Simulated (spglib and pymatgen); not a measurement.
Space group Fm-3m (No. 225); a = b = c = 5.557 Å, α = β = γ = 90.00°

| atom | site | symmetry | x | y | z |
|---|---|---|---|---|---|
| P | 4a | m-3m | 0.0000 | 0.0000 | 0.0000 |
| Ir | 8c | -43m | 0.2500 | 0.2500 | 0.2500 |

Q: What layers does a cut along (110) meet, and what is the surface unit cell?

A: Surface mesh 3.930 Å × 5.557 Å, angle 90.0°, area 21.84 Å². The stacking repeats (up to a lateral shift) every 1.965 Å. Layers (atoms within 0.1 Å grouped), per mesh:

```tsv
layer	height (Å)	atoms	gap to next (Å)
1	0.00	P Ir2	1.96
```

Coordinates from mp-2082 of the Materials Project (computed, not measured). Worked out with spglib and pymatgen to 0.01 Å.
